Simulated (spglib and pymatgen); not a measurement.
**Ce(MnAl₂)₄ structure problem**

The cell below is in an arbitrary setting: basis, origin, orientation and order of atoms are not standard.

```
Ce(MnAl2)4
1.0
   -1.37523    10.18258     0.53907
    1.93964    -7.25624    -4.76533
   -3.06130    -2.69748    -5.44056
Al Ce Mn
8 1 4
Direct
  0.62516   0.24938   0.12211
  0.39836   0.56898   0.57571
  0.46878   0.20982   0.43487
  0.12516   0.86620   0.12211
  0.12516   0.17896   0.12211
  0.78154   0.83534   0.80935
  0.85196   0.47618   0.66851
  0.62516   0.79578   0.12211
  0.12516   0.52258   0.12211
  0.62516   0.52258   0.62211
  0.12516   0.02258   0.62211
  0.62516   0.02258   0.62211
  0.12516   0.52258   0.62211
```

**Question.** What is the symmetry of this crystal? Give space group, standard cell and sites.

**Answer.** Tetragonal, point group 4/mmm, Pearson symbol tI26; the primitive cell holds 13 atoms. Sites, in one of the equivalent choices of origin:

Space group I4/mmm (No. 139); a = 8.8951 Å, b = 8.8951 Å, c = 5.1714 Å, α = 90.00°, β = 90.00°, γ = 90.00°

| atom | site | symmetry | x | y | z |
|---|---|---|---|---|---|
| Ce | 2a | 4/mmm | 0.0000 | 0.0000 | 0.0000 |
| Mn | 8f | ..2/m | 0.2500 | 0.2500 | 0.2500 |
| Al | 8i | m2m. | 0.0000 | 0.3436 | 0.0000 |
| Al | 8j | m2m. | 0.0000 | 0.2268 | 0.5000 |

Coordinates from mp-16487 of the Materials Project (computed, not measured). (spglib and pymatgen; tolerance 0.01 Å.)
